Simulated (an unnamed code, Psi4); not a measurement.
Here is a job for Psi4.
```
memory 2 GB

molecule {
0 1
Al    1.36196461   -0.00488473   -0.04198083
Al   -1.36693823   -0.00850440    0.01731256
N    -0.00283699    1.39119587    0.06100261
H    -0.02111642    2.04014381   -0.71748061
H     0.01536979    1.94741245    0.90823164
O     2.16104546   -0.06305349    1.39669548
H     2.59543905   -0.08984702    2.23184047
O     2.07246504    0.05678424   -1.52625376
H     2.43670634    0.09310280   -2.39395868
N    -0.00159505   -1.40587905   -0.05910279
H    -0.01806094   -1.98486563   -0.89104768
H     0.01563165   -2.03369887    0.73660475
O    -2.10070110   -0.07433197    1.49004534
H    -2.50307749   -0.11118945    2.34069957
O    -2.14406556    0.05650721   -1.43308590
H    -2.54077975    0.10535261   -2.28581385
}

set {
  basis sto-3g
  scf_type pk
  puream true
  d_convergence 1e-8
  dft_radial_points 99
  dft_spherical_points 590
}

energy('blyp')
print_variables()
```

Q: Write the same job for the unnamed code.

A: Several could match; the one computed here: 
Input for the unnamed code:
```yaml
crystal:
  periodic: [false, false, false]
  atoms:
    - {symbol: Al, position_ang: [1.36196461, -0.00488473, -0.04198083]}
    - {symbol: Al, position_ang: [-1.36693823, -0.00850440, 0.01731256]}
    - {symbol: N, position_ang: [-0.00283699, 1.39119587, 0.06100261]}
    - {symbol: H, position_ang: [-0.02111642, 2.04014381, -0.71748061]}
    - {symbol: H, position_ang: [0.01536979, 1.94741245, 0.90823164]}
    - {symbol: O, position_ang: [2.16104546, -0.06305349, 1.39669548]}
    - {symbol: H, position_ang: [2.59543905, -0.08984702, 2.23184047]}
    - {symbol: O, position_ang: [2.07246504, 0.05678424, -1.52625376]}
    - {symbol: H, position_ang: [2.43670634, 0.09310280, -2.39395868]}
    - {symbol: N, position_ang: [-0.00159505, -1.40587905, -0.05910279]}
    - {symbol: H, position_ang: [-0.01806094, -1.98486563, -0.89104768]}
    - {symbol: H, position_ang: [0.01563165, -2.03369887, 0.73660475]}
    - {symbol: O, position_ang: [-2.10070110, -0.07433197, 1.49004534]}
    - {symbol: H, position_ang: [-2.50307749, -0.11118945, 2.34069957]}
    - {symbol: O, position_ang: [-2.14406556, 0.05650721, -1.43308590]}
    - {symbol: H, position_ang: [-2.54077975, 0.10535261, -2.28581385]}
basis:
  gaussian:
    orbitals: STO-3G
hamiltonian:
  xc: blyp
accuracy: high
```

Both were run: Psi4 gave -888.486705 Eh and the unnamed code -888.486708 Eh, 0.003 mEh apart.
